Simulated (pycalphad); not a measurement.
All values are pycalphad results on the COST 507 light-alloy database (1999) (1 atm), not direct measurements. The database dates from 1999; later assessments differ in places, in temperatures and in the compounds included. Kinetics are ignored, which matters at the lower temperatures.

Ti-2.596Ta (wt.%): equilibrium cooling sequence

```
T (°C)  phases above  phases below
------  ------------  ------------
1677.0        liquid  bcc + liquid
1673.6  bcc + liquid           bcc
870.9            bcc     bcc + hcp
852.8      bcc + hcp           hcp
258.7            hcp     bcc + hcp
```

Changes were sought between steps of 75 K, so a narrower field can be missed.
